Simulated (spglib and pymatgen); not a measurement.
Space group Imma (No. 74); a = 5.0950 Å, b = 5.3998 Å, c = 7.9343 Å, α = 90.00°, β = 90.00°, γ = 90.00°

| atom | site | symmetry | x | y | z |
|---|---|---|---|---|---|
| Ce | 4e | mm2 | 0.0000 | 0.7500 | 0.1239 |
| Ru | 4c | .2/m. | 0.2500 | 0.2500 | 0.2500 |
| Rh | 4b | 2/m.. | 0.0000 | 0.0000 | 0.5000 |

In the conventional cell, repeated periodically, the Rh atom at (0.0000, 0.0000, 0.5000) of the first cell is replaced by Sc; no atom relaxes.

Task: Which space group has the crystal after this change?

Result: Monoclinic, point group 2/m (order 4, from 8), Pearson symbol mP12. Geometry alone; nothing is said of energy. Sites in one of the equivalent settings:

Space group P2/m (No. 10); a = 5.400 Å, b = 5.095 Å, c = 7.934 Å, α = 90.00°, β = 90.00°, γ = 90.00°

| atom | site | symmetry | x | y | z |
|---|---|---|---|---|---|
| Ce | 2n | m | 0.2500 | 0.5000 | 0.6239 |
| Ce | 2m | m | 0.7500 | 0.0000 | 0.1239 |
| Ru | 4o | 1 | 0.2500 | 0.2500 | 0.2500 |
| Rh | 1b | 2/m | 0.0000 | 0.5000 | 0.0000 |
| Rh | 1e | 2/m | 0.5000 | 0.5000 | 0.0000 |
| Rh | 1g | 2/m | 0.5000 | 0.0000 | 0.5000 |
| Sc | 1c | 2/m | 0.0000 | 0.0000 | 0.5000 |

The structure is the DFT-relaxed one (GGA, GGA+U or r2SCAN) of Materials Project entry mp-1226581. Analysis: spglib and pymatgen, 0.01 Å.
